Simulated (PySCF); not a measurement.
Gas-phase reaction: 3 SbF₅ + 2 Sb = 5 SbF₃

Energies from PySCF, thermal terms from the rigid-rotor harmonic-oscillator model, ideal gas at 1 bar. † marks an energy on the PBE0/def2-TZVP geometry and frequencies. MP2 and CCSD(T) freeze the core. Open shells (unrestricted): Sb (multiplicity 4); the rest are closed-shell singlets. B3LYP is the form with VWN-RPA correlation. Sb: scalar-relativistic def2 core potential, no spin-orbit coupling. MP2 isn't extrapolated to the basis-set limit; its ΔH°(298 K) is -724.0 kJ in def2-SVP and -860.9 kJ in def2-TZVPP. CCSD(T) isn't extrapolated to the basis-set limit; its ΔH°(298 K) is -757.8 kJ in def2-SVP and -852.4 kJ in def2-TZVPP. The harmonic model lacks anharmonicity and excited electronic states, which grow with temperature; levels with a mode under 35 cm⁻¹ are left out. Soft modes under 120 cm⁻¹ make the harmonic entropy rough for SbF₅.

ΔH° and ΔS° at 298 K: B3LYP/def2-TZVP† -1047 kJ, 116 J/K; CCSD(T)/def2-TZVPP† -852 kJ, 116 J/K; MP2/def2-SVP† -724 kJ, 116 J/K.

### Question
With the heat capacities included, give log10 K (1 bar) at 500, 1000, 1200, 1600, 1800 K from B3LYP/def2-TZVP†, CCSD(T)/def2-TZVPP†, MP2/def2-SVP†.

### Answer
```json
[
 {"T (K)": "500", "B3LYP/def2-TZVP†": "115.3", "CCSD(T)/def2-TZVPP†": "95.0", "MP2/def2-SVP†": "81.6"},
 {"T (K)": "1000", "B3LYP/def2-TZVP†": "60.3", "CCSD(T)/def2-TZVPP†": "50.1", "MP2/def2-SVP†": "43.4"},
 {"T (K)": "1200", "B3LYP/def2-TZVP†": "51.0", "CCSD(T)/def2-TZVPP†": "42.6", "MP2/def2-SVP†": "37.0"},
 {"T (K)": "1600", "B3LYP/def2-TZVP†": "39.4", "CCSD(T)/def2-TZVPP†": "33.0", "MP2/def2-SVP†": "28.8"},
 {"T (K)": "1800", "B3LYP/def2-TZVP†": "35.5", "CCSD(T)/def2-TZVPP†": "29.8", "MP2/def2-SVP†": "26.1"}
]
```
